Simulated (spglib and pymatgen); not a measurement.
Space group P2₁/c (No. 14); a = 5.7227 Å, b = 12.5272 Å, c = 6.1931 Å, α = 90.00°, β = 122.15°, γ = 90.00°

| atom | site | symmetry | x | y | z |
|---|---|---|---|---|---|
| Na | 4e | 1 | 0.4466 | 0.2218 | 0.3039 |
| Na | 4e | 1 | 0.4611 | 0.4848 | 0.2190 |
| Na | 4e | 1 | 0.0684 | 0.4032 | 0.3593 |
| Fe | 4e | 1 | 0.0820 | 0.6635 | 0.2579 |
| O | 4e | 1 | 0.0282 | 0.7718 | 0.4525 |
| O | 4e | 1 | 0.5493 | 0.1268 | 0.0461 |
| O | 4e | 1 | 0.1807 | 0.0617 | 0.3005 |

**Question.** Expand the sites to the full conventional cell.

**Answer.** 28 atoms, in fractional coordinates:

```tsv
atom	x	y	z
Na	0.4466	0.2218	0.3039
Na	0.4466	0.2782	0.8039
Na	0.5534	0.7218	0.1961
Na	0.5534	0.7782	0.6961
Na	0.4611	0.0152	0.7190
Na	0.4611	0.4848	0.2190
Na	0.5389	0.5152	0.7810
Na	0.5389	0.9848	0.2810
Na	0.0684	0.0968	0.8593
Na	0.0684	0.4032	0.3593
Na	0.9316	0.5968	0.6407
Na	0.9316	0.9032	0.1407
Fe	0.0820	0.6635	0.2579
Fe	0.0820	0.8365	0.7579
Fe	0.9180	0.1635	0.2421
Fe	0.9180	0.3365	0.7421
O	0.0282	0.7282	0.9525
O	0.0282	0.7718	0.4525
O	0.9718	0.2282	0.5475
O	0.9718	0.2718	0.0475
O	0.4507	0.6268	0.4539
O	0.4507	0.8732	0.9539
O	0.5493	0.1268	0.0461
O	0.5493	0.3732	0.5461
O	0.1807	0.0617	0.3005
O	0.1807	0.4383	0.8005
O	0.8193	0.5617	0.1995
O	0.8193	0.9383	0.6995
```

Coordinates from mp-30947 of the Materials Project (computed, not measured). Worked out with spglib and pymatgen to 0.01 Å.
